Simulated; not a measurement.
DFT, PBE, plane waves, the program's default PAW files: diamond-structure Si, atoms displaced (Si216), 216 atoms. Basis and mesh were picked for this test and aren't claimed converged.

Input for the program:
```yaml
crystal:
  lattice:
    - [16.293, 0.0, 0.0]
    - [0.0, 16.293, 0.0]
    - [0.0, 0.0, 16.293]
  atoms:
    - { symbol: Si, position: [0.002013, 0.99835, 0.999933] }
    - { symbol: Si, position: [0.080414, 0.087031, 0.081757] }
    - { symbol: Si, position: [0.999365, 0.165955, 0.167796] }
    - { symbol: Si, position: [0.081994, 0.247988, 0.250463] }
    - { symbol: Si, position: [0.168018, 0.997381, 0.165401] }
    - { symbol: Si, position: [0.253793, 0.081333, 0.247512] }
    - { symbol: Si, position: [0.169077, 0.168079, 0.002573] }
... (206 lines of coordinates left out) ...
    - { symbol: Si, position: [0.919393, 0.752153, 0.919344] }
    - { symbol: Si, position: [0.831654, 0.831288, 0.664958] }
    - { symbol: Si, position: [0.916266, 0.914673, 0.751966] }
kpoints:
  mp_grid: { grid: [1, 1, 1] }
hamiltonian:
  xc: pbe
  pseudopotentials: { kind: paw }
scf:
  occupations: { method: fixed }
  eigensolver: { kind: davidson }
output:
  forces: true
```

```bash
OMP_NUM_THREADS=32 DFT_TIMINGS=1 dft run --backend cuda --devices 1 --threads 32 --max-ram 600GiB --events-out run.ndjson --runs-dir run.runs --progress --plain run.yaml
```

The program reports k-points after symmetry: 1, bands at the start: 648, electrons: 864, plane waves at Γ: 84727, cutoff (eV): 420, FFT grid: 120×120×120, symmetry operations: 1.

Machine: one whole node with four NVIDIA GB200 cards and two Grace (Neoverse V2) sockets of 72 cores, of which 136 in all may be used; each card has its host threads on the socket beside it.

On 1 card, 32 host threads this takes 2.3 s. Times are medians of repeated runs, from launch to exit, start-up of the cards included. No other job ran on the node; its own services took about 4 cores, and under one core (or 1.5 %) of those that a run was pinned to. Processes are pinned to neighbouring cores unless said otherwise. The build: release build for Arm (Neoverse V2), with CUDA, one process with threads; another build can shift the numbers. Scratch files lie in a memory file system.

Question: Speed this job up; the result has to stay within 1.0 meV/atom in energy, 10 meV/Å in forces (largest component). Keep to the same cards.

Answer: One answer among several that fit: going from scf.eigensolver.kind = davidson, scf.eigensolver.real_solve = not set to scf.eigensolver.kind = auto (default), scf.eigensolver.real_solve = false, one of the fastest among the values tried that keep the result.

```diff
-  eigensolver: { kind: davidson }
+  eigensolver: { real_solve: false }
```

Time: 2.3 s to 1.4 s (1.6× as fast). The largest move is in band solves (diag): 1.1 s to 0.29 s. The band solves carry the change: the iterations make 14531 against 7596 applications of H to a band, at 0.078 against 0.038 ms of diag time each. As resolved by the program: band solver davidson against band_cg. These two results differ by: energy under 0.001 meV/atom, forces (largest component) 0.036 meV/Å. Others tried: scf.eigensolver.real_solve = not set, scf.eigensolver.kind = auto (default) (1.5 s); scf.eigensolver.real_solve = not set, scf.eigensolver.gamma_real = false, scf.eigensolver.kind = auto (default) (1.5 s); scf.eigensolver.real_solve = not set, scf.eigensolver.kind = davidson, scf.eigensolver.mixed_precision = true (2.9 s); scf.eigensolver.real_solve = not set, scf.eigensolver.kind = auto (default), scf.eigensolver.mixed_precision = true (2.9 s). Launch, exit and the like take 0.59 s of the 1.4 s.
